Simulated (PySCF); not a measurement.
Gas-phase reaction: 2 HCOOH + CH₃OH = 5 O + C₃H₈

Computed with PySCF and rigid-rotor harmonic-oscillator thermochemistry at 1 bar. 'Table' is the NASA 1993 thermochemical table (part measured, part estimated). † marks an energy on the PBE0/def2-TZVP geometry and frequencies; other levels use their own. CCSD(T) freezes the core. 6-31G* has spherical d functions here. Open shells (unrestricted): O (multiplicity 3); the rest are closed-shell singlets. Spin-orbit splitting is ignored; it lowers the true energy and changes the entropy of O. CCSD(T) isn't extrapolated to the basis-set limit.

Levels: a) PBE0/def2-QZVP†; b) CCSD(T)/def2-TZVPP†; c) HF/def2-TZVP†; d) HF/6-31G*; e) LDA/def2-TZVP†.

Order the levels by the distance of their ΔH°(298 K) from the table for this reaction, closest first.

a (-24 kJ), b (-99 kJ), e (+590 kJ), c (-1066 kJ), d (-1148 kJ)

The table gives 2099 kJ. The order holds for this reaction alone, and for the 1993 entries, some of which have been revised since.
